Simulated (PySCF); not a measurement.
Gas-phase reaction: 4 SbH3 → Sb4 + 6 H2

Energies from PySCF, thermal terms from the rigid-rotor harmonic-oscillator model, ideal gas at 1 bar. † marks an energy on the PBE0/def2-TZVP geometry and frequencies. MP2 and CCSD(T) freeze the core. All species are closed-shell singlets. Sb: scalar-relativistic def2 core potential, no spin-orbit coupling. MP2 isn't extrapolated to the basis-set limit; its ΔH°(298 K) is -349.1 kJ in def2-SVP and -444.4 kJ in def2-TZVPP. CCSD(T) isn't extrapolated to the basis-set limit; its ΔH°(298 K) is -244.4 kJ in def2-SVP and -286.3 kJ in def2-TZVPP. The harmonic model lacks anharmonicity and excited electronic states, which grow with temperature; levels with a mode under 35 cm⁻¹ are left out.

ΔH° and ΔS° at 298 K: BLYP/def2-TZVP† -284 kJ, 211 J/K; CCSD(T)/def2-SVP† -244 kJ, 211 J/K; M06-2X/def2-TZVP† -325 kJ, 211 J/K; MP2/def2-TZVPP† -444 kJ, 211 J/K.

Q: With the heat capacities included, give log10 K (1 bar) at 500, 600, 800, 1000, 2500 K from BLYP/def2-TZVP†, CCSD(T)/def2-SVP†, M06-2X/def2-TZVP†, MP2/def2-TZVPP†.

A: 
```
T (K)  BLYP/def2-TZVP†  CCSD(T)/def2-SVP†  M06-2X/def2-TZVP†  MP2/def2-TZVPP†
-----  ---------------  -----------------  -----------------  ---------------
500               41.1               37.0               45.4             57.9
600               36.5               33.0               40.0             50.4
800               30.7               28.1               33.4             41.2
1000              27.3               25.2               29.4             35.7
2500              18.6               17.8               19.4             21.9
```
